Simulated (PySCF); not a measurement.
Computed shifts of a molecule C₄H₆N₂, PBE/pcSseg-1 (PySCF), GIAO, gas phase, atoms alike by connectivity averaged where their shifts nearly agree, in ppm (number of nuclei): ¹³C: 153.7 (1), 121.6 (1), 44.4 (1), 21.8 (1). ¹⁵N: 427.9 (1), 304.4 (1). ¹H: 3.67 (3), 2.15 (3). References: ¹³C against TMS (σ = 182.0 ppm); ¹⁵N against NH3 (σ = 267.0 ppm); ¹H against TMS (σ = 31.49 ppm), references at their B3LYP-D3(BJ)/def2-TZVP geometries, non-relativistic. The structure is a stationary point at PBE0-D3(BJ)/def2-SVP. The geometry has at least one imaginary mode, so it is a saddle point at that level. The values are those of a single conformer.

Question: Which structure fits?
A. CC1=NCN=C1
B. C/N=C/CC#N
C. C/N=C(\C)C#N
D. C1=NCCN=C1

Answer: C, C/N=C(\C)C#N
